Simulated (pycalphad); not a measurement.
Computed with pycalphad from the COST 507 light-alloy database (1999), at 1 atm. These are 1990s assessments: newer ones move some temperatures and phases.

Problem. How does the equilibrium phase assembly of Al-4.2Ce (at.%) change on cooling from 1750 K to 500 K?

Solution. 
```tsv
T (K)	phases above	phases below
1008.3	LIQUID	AL11_CEND3L + LIQUID
897.0	AL11_CEND3L + LIQUID	AL11_CEND3L + FCC_A1
```
Changes were sought between steps of 50 K, so a narrower field can be missed.

Database names, with the compositions (at.%) that they take in these runs: AL11_CEND3L: Al 79 Ce 21. FCC_A1 is fcc.
